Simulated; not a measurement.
Dissociation curve of SiH, doublet.

CASSCF(5,5)/aug-cc-pVDZ.

The active space was taken from AVAS on the full valence shells. The lowest solution found at each distance is kept, so the active orbitals can change their character along the curve. Natural occupation numbers of the active orbitals:

```json
[
 {"R / Å": "1.16", "occupations": "1.99 1.92 1.00 0.07 0.01"},
 {"R / Å": "1.24", "occupations": "1.99 1.92 1.00 0.07 0.02"},
 {"R / Å": "1.29", "occupations": "1.99 1.93 1.00 0.07 0.02"},
 {"R / Å": "1.39", "occupations": "1.98 1.93 1.00 0.07 0.02"},
 {"R / Å": "1.46", "occupations": "1.98 1.93 1.00 0.07 0.02"},
 {"R / Å": "1.48", "occupations": "1.98 1.93 1.00 0.07 0.02"},
 {"R / Å": "1.53", "occupations": "1.98 1.93 1.00 0.07 0.03"},
 {"R / Å": "1.57", "occupations": "1.98 1.93 1.00 0.06 0.03"},
 {"R / Å": "1.61", "occupations": "1.98 1.93 1.00 0.06 0.03"},
 {"R / Å": "1.71", "occupations": "1.97 1.93 1.00 0.06 0.04"},
 {"R / Å": "1.80", "occupations": "1.97 1.93 1.00 0.06 0.05"},
 {"R / Å": "1.94", "occupations": "1.96 1.92 1.00 0.07 0.06"},
 {"R / Å": "2.11", "occupations": "1.96 1.89 1.00 0.10 0.05"},
 {"R / Å": "2.32", "occupations": "1.95 1.85 1.00 0.15 0.05"},
 {"R / Å": "2.50", "occupations": "1.96 1.79 1.00 0.21 0.05"},
 {"R / Å": "2.76", "occupations": "1.96 1.67 1.00 0.32 0.05"},
 {"R / Å": "3.03", "occupations": "1.96 1.53 1.00 0.47 0.05"},
 {"R / Å": "3.38", "occupations": "1.96 1.35 1.00 0.65 0.04"},
 {"R / Å": "3.81", "occupations": "1.96 1.20 1.00 0.80 0.04"},
 {"R / Å": "4.14", "occupations": "1.96 1.13 1.00 0.87 0.04"},
 {"R / Å": "4.59", "occupations": "1.96 1.07 1.00 0.93 0.04"},
 {"R / Å": "5.36", "occupations": "1.96 1.03 1.00 0.97 0.04"},
 {"R / Å": "6.15", "occupations": "1.96 1.00 1.00 1.00 0.04"}
]
```
